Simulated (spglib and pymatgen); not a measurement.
# TbTaO4: one structure

Space group C2/c (No. 15); a = 7.0122 Å, b = 10.9972 Å, c = 5.0705 Å, α = 90.00°, β = 130.56°, γ = 90.00°

```csv
atom,site,symmetry,x,y,z
Tb,4e,2,0.0000,0.3684,0.2500
Ta,4e,2,0.0000,0.1015,0.7500
O,8f,1,0.2418,0.0313,0.2118
O,8f,1,0.3430,0.2901,0.3393
```

**Question.** Treat the ions as point charges Tb +3, Ta +5, O -2: what are the Madelung potentials and the lattice sum per formula unit?

**Answer.** Ewald energy -272.54 eV per TbTaO4 (-26296 kJ/mol). Potentials: Tb (4e) -32.81 V, Ta (4e) -50.85 V, O (8f at 0.242, 0.031, 0.212) 25.16 V, O (8f at 0.343, 0.290, 0.339) 22.94 V (zero of potential: the cell average). This is the point-charge term alone, without repulsion, polarisation or covalency.

The structure is the DFT-relaxed one (GGA, GGA+U or r2SCAN) of Materials Project entry mp-554593. Worked out with spglib and pymatgen to 0.01 Å.
